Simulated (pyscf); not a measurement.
Single points on ωB97X-D3(BJ)/def2-SVP structures (PySCF, gas phase). MP2 and CC: frozen core, UHF for open shells. ΔMP2 is the change of the MP2 total energy from the triple- to the quadruple-zeta basis.

Q: PBE/def2-TZVP puts the barrier of `[PH2][In]` [singlet] + `[OH2]` -> `[OH][InH][PH2]` (insertion; singlet surface; H–O broken, In–O, H–In formed) at 138.0 kJ/mol and the reaction energy at -9.2 kJ/mol, from the separated reactants. What do r²SCAN/def2-TZVP, B3LYP-D3(BJ)/def2-TZVP, CCSD(T)/def2-TZVPP + ΔMP2(QZVPP) give on the same structures?

A: r²SCAN: ΔE‡ = 139.4 kJ/mol, ΔE = -28.0 kJ/mol; B3LYP-D3(BJ): ΔE‡ = 170.8 kJ/mol, ΔE = -0.9 kJ/mol; CCSD(T): ΔE‡ = 175.3 kJ/mol, ΔE = -12.5 kJ/mol. PBE's barrier lies under all of them, by 1.4 to 37.3 kJ/mol. Its reaction energy lies among theirs. On the reactant side the descent ends in a bound adduct, 43.7 kJ/mol under the separated species and 220.8 kJ/mol under the saddle at ωB97X-D3(BJ)/def2-TZVP. One saddle was located; it need not be the lowest between these sides. The CCSD(T) − MP2 part came from the unnamed code, without density fitting, on the same reference. The frozen core leaves the outer d or s,p core shells of the metals and heavy elements correlated in the MP2 and CC values, and def2-TZVPP describes them poorly, which can shift differences by a few kcal/mol. Elements past Kr carry the def2 core potentials, without spin-orbit coupling.
